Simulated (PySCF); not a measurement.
Gas-phase reaction: GaCl2 + 3 HCl → GaH3 + 5 Cl

Energies from PySCF (xtb for GFN2), thermal terms from the rigid-rotor harmonic-oscillator model, ideal gas at 1 bar. † marks an energy on the PBE0/def2-TZVP geometry and frequencies; other levels use their own. CCSD(T) freezes the core. 6-31G* has spherical d functions here. Open shells (unrestricted): GaCl2 (multiplicity 2), Cl (multiplicity 2); the rest are closed-shell singlets. GFN2 has no spin-polarisation term. Spin-orbit splitting is ignored; it lowers the true energy and changes the entropy of Cl. B3LYP is the form with VWN-RPA correlation. Ga: all electrons, no relativistic terms. GaCl2, GaH3: computed as isolated molecules; such fragments, hydroxides, amides, oligomers or adducts are transient or little studied in the gas. CCSD(T) isn't extrapolated to the basis-set limit.

```json
[
 {"level": "B3LYP/6-31G*", "ΔH°(298 K), kJ": "___"},
 {"level": "BLYP/def2-TZVP†", "ΔH°(298 K), kJ": "___"},
 {"level": "CCSD(T)/def2-TZVPP†", "ΔH°(298 K), kJ": "1140"},
 {"level": "GFN2-xTB", "ΔH°(298 K), kJ": "1218"},
 {"level": "HF/def2-TZVP†", "ΔH°(298 K), kJ": "___"},
 {"level": "PBE/def2-TZVP†", "ΔH°(298 K), kJ": "1222"},
 {"level": "PBE0/def2-QZVP†", "ΔH°(298 K), kJ": "___"},
 {"level": "ωB97M-V/def2-TZVP†", "ΔH°(298 K), kJ": "1189"}
]
```

Q: Complete the blanks.

A: 
- B3LYP/6-31G*, ΔH°(298 K), kJ: 1074
- BLYP/def2-TZVP†, ΔH°(298 K), kJ: 1140
- HF/def2-TZVP†, ΔH°(298 K), kJ: 837
- PBE0/def2-QZVP†, ΔH°(298 K), kJ: 1193
